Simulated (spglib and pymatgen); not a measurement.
Consider the following.

```yaml
crystal:
  lattice:
    - [6.02312, 0.00000, 0.00000]
    - [0.00000, 6.02312, 0.00000]
    - [0.00000, 0.00000, 7.67874]
  atoms:
    - { symbol: Yb, position: [0.50000, 0.00000, 0.00000] }
    - { symbol: Yb, position: [0.00000, 0.50000, 0.00000] }
    - { symbol: Ga, position: [0.50000, 0.50000, 0.16150] }
    - { symbol: Ga, position: [0.50000, 0.50000, 0.83850] }
    - { symbol: Ga, position: [0.00000, 0.00000, 0.83850] }
    - { symbol: Ga, position: [0.00000, 0.00000, 0.16150] }
    - { symbol: Ga, position: [0.80788, 0.69212, 0.35027] }
    - { symbol: Ga, position: [0.30788, 0.80788, 0.35027] }
    - { symbol: Ga, position: [0.19212, 0.30788, 0.35027] }
    - { symbol: Ga, position: [0.69212, 0.19212, 0.35027] }
    - { symbol: Ga, position: [0.80788, 0.30788, 0.64973] }
    - { symbol: Ga, position: [0.30788, 0.19212, 0.64973] }
    - { symbol: Ga, position: [0.19212, 0.69212, 0.64973] }
    - { symbol: Ga, position: [0.69212, 0.80788, 0.64973] }
```

Question: Reduce this cell to its standard setting and name the space group.

Answer: Tetragonal, point group 4/mmm, Pearson symbol tP14; the primitive cell holds 14 atoms. Sites, in one of the equivalent choices of origin:

Space group P4/nbm, origin choice 1 (No. 125); a = 6.023 Å, b = 6.023 Å, c = 7.679 Å, α = 90.00°, β = 90.00°, γ = 90.00°

| atom | site | symmetry | x | y | z |
|---|---|---|---|---|---|
| Yb | 2c | -42m | 0.0000 | 0.5000 | 0.0000 |
| Ga | 4g | 4.. | 0.0000 | 0.0000 | 0.1615 |
| Ga | 8m | ..m | 0.1921 | 0.3079 | 0.3503 |

Coordinates from mp-1104639 of the Materials Project (computed, not measured). By spglib and pymatgen, symprec 0.01 Å.
